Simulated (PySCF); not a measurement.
Vertical excitations of a molecule C2H5BF2O from TDA-M06-2X/def2-SVPD (PySCF), as energy in eV (oscillator strength): 7.39 (0.030), 7.78 (0.019), 8.27 (0.002), 8.44 (0.014), 8.47 (0.037), 8.78 (0.025), 9.02 (0.030), 9.18 (0.054), 9.51 (0.009), 9.57 (0.008). Lowest triplet (TDA): 7.27 eV. The structure is a stationary point at r2SCAN-D4/def2-SVP. One conformer was computed; it need not be the lowest.

Which molecule gave these data?
(A) COCB(F)F
(B) CCOB(F)F
(C) OCCB(F)F
(D) CB(O)C(F)F

A, COCB(F)F
